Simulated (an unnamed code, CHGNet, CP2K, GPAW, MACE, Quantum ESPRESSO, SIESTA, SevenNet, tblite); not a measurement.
# Which run comes nearest? Ge(100) slab, H on the bottom face, dimerised (64 atoms)

The cell holds 64 atoms: 48 Ge and 16 H. Its edges and angles: a = 16.003 Å, b = 8.002 Å, c = 17.956 Å, α = 90.0°, β = 90.0°, γ = 90.0°. It derives from Ge (diamond-structure). Diamond-structure Ge (a = 5.658 Å), (100) slab of 6 atomic planes, 4 x 2 surface cells, H on the broken bonds of the bottom face, 10 Å of vacuum; top atoms paired into dimers, p(2x2) buckling; displaced by a Gaussian of 0.02 Å. Then every atom was moved at random, 0.02 Å r.m.s. a Cartesian component (hydrogen 0.6 of that). Regions: slab, 48 atoms (48 Ge); hydrogen, 16 atoms (16 H). Vacuum lies along c.

Geometry: as in the input.

The reference, a calculation:

- method: Kohn-Sham DFT, PBE, SSSP efficiency 1.3.0 pseudopotentials, plane waves (Quantum ESPRESSO 7.5); sssp-pbe-1.3.0-efficiency, cutoffs 45/360 Ry, Γ point
- r.m.s. force component: 0.6118 eV/Å
- longest force: 3.712 eV/Å
- time: 4.7 min on 4 MPI ranks of Arm Neoverse V2, shared host
- CPU time: 19 min

Runs, in no order:
A. CP2K PBE, DZVP-MOLOPT-SR, 450/50 Ry, diagonalisation: Kohn-Sham DFT, PBE, GTH-PBE pseudopotentials, Gaussian and plane waves, DZVP-MOLOPT-SR-GTH, diagonalisation
B. SIESTA PBE, DZ, shift 0.01 Ry, mesh 300 Ry: Kohn-Sham DFT, PBE, PseudoDojo 0.4.1 norm-conserving pseudopotentials (converted to PSML), numerical atomic orbitals (DZ), diagonalisation
C. QE PBE, gbrv-1.5, 40/200 Ry: Kohn-Sham DFT, PBE, GBRV 1.5 ultrasoft pseudopotentials, plane waves
D. CP2K r2SCAN, SCAN potentials, DZVP-UZH(SCAN), 600/50 Ry, diagonalisation: Kohn-Sham DFT, r2SCAN, GTH-SCAN pseudopotentials, Gaussian and plane waves, DZVP-MOLOPT (UZH set), diagonalisation
E. QE PBE, sssp-1.3.0-efficiency, 25/200 Ry: Kohn-Sham DFT, PBE, SSSP efficiency 1.3.0 pseudopotentials, plane waves

**Question.** Rank the runs by how far their forces lie from the reference's, least first.

C, E, A, B, D.

| run | Δ force, r.m.s. (meV/Å) | share of r.m.s. force (%) | CPU time |
| --- | --- | --- | --- |
| C. QE PBE, gbrv-1.5, 40/200 Ry | 5.15 | 0.842 | 12 min |
| E. QE PBE, sssp-1.3.0-efficiency, 25/200 Ry | 13.2 | 2.15 | 8.6 min |
| A. CP2K PBE, DZVP-MOLOPT-SR, 450/50 Ry, diagonalisation | 51.4 | 8.40 | – |
| B. SIESTA PBE, DZ, shift 0.01 Ry, mesh 300 Ry | 130 | 21.3 | – |
| D. CP2K r2SCAN, SCAN potentials, DZVP-UZH(SCAN), 600/50 Ry, diagonalisation | 236 | 38.5 | – |

The runs have no spin polarisation, so any moments at edges, vacancies or dangling bonds can't form. The electronic-structure runs sample only Γ, in a cell whose shortest periodic width is 8 Å, which is coarse for a cell with partly filled levels.

[Hosts, paths, dates, database ids (printed as entryN), source tags and the programs' standing remarks are cut or masked in the printed files.]
